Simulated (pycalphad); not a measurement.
All values are pycalphad results on the COST 507 light-alloy database (1999) (1 atm), not direct measurements. The database dates from 1999; later assessments differ in places, in temperatures and in the compounds included. Kinetics are ignored, which matters at the lower temperatures.

Task: How does the equilibrium phase assembly of Cr-3.25Al (at.%) change on cooling from 2350 K to 550 K?

Result: 
```json
[
 {"T (K)": "2181.0", "phases above": "liquid", "phases below": "bcc + liquid"},
 {"T (K)": "2180.8", "phases above": "bcc + liquid", "phases below": "bcc"}
]
```
Changes were sought between steps of 75 K, so a narrower field can be missed.
